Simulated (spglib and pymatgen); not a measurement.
Space group R3m, hexagonal axes (No. 160); a = b = 3.930 Å, c = 19.252 Å, α = β = 90.00°, γ = 120.00°

```csv
atom,site,symmetry,x,y,z
Ga,3a,3m,0.0000,0.0000,0.9976
Ga,3a,3m,0.0000,0.0000,0.5025
P,3a,3m,0.0000,0.0000,0.6250
As,3a,3m,0.0000,0.0000,0.1249
```

Problem. Which lines does a powder of this crystal give with Cu Kα radiation (λ = 1.54184 Å)?

Solution. Simulated powder pattern, Cu Kα, λ = 1.54184 Å (kinematic, ideal powder, no thermal factors, no anomalous dispersion; the 30 strongest lines at most, above 1 %, up to 2θ = 90°):

| 2θ (°) | I/Imax (%) | hkl |
|---|---|---|
| 13.80 | 6.1 | (0003) |
| 26.60 | 4.9 | (1 0 -1 1) |
| 27.80 | 100 | (0 1 -1 2)+(0006) |
| 32.21 | 2.2 | (1 0 -1 4) |
| 35.19 | 3.7 | (0 1 -1 5) |
| 42.25 | 2.9 | (1 0 -1 7)+(0009) |
| 46.20 | 71 | (1 1 -2 0)+(0 1 -1 8) |
| 48.45 | 1.8 | (1 1 -2 3) |
| 54.78 | 43 | (1 1 -2 6)+(2 0 -2 2) |
| 59.38 | 1.2 | (2 0 -2 5)+(0 1 -1 11) |
| 64.38 | 1.3 | (0 2 -2 7)+(1 1 -2 9) |
| 67.40 | 11 | (2 0 -2 8) |
| 74.40 | 17 | (1 2 -3 2)+(0 2 -2 10) |
| 85.61 | 17 | (1 2 -3 8)+(3 0 -3 0) |
| 85.62 | 5.5 | (1 0 -1 16) |

Coordinates from mp-1224789 of the Materials Project (computed, not measured). Worked out with spglib and pymatgen to 0.01 Å.
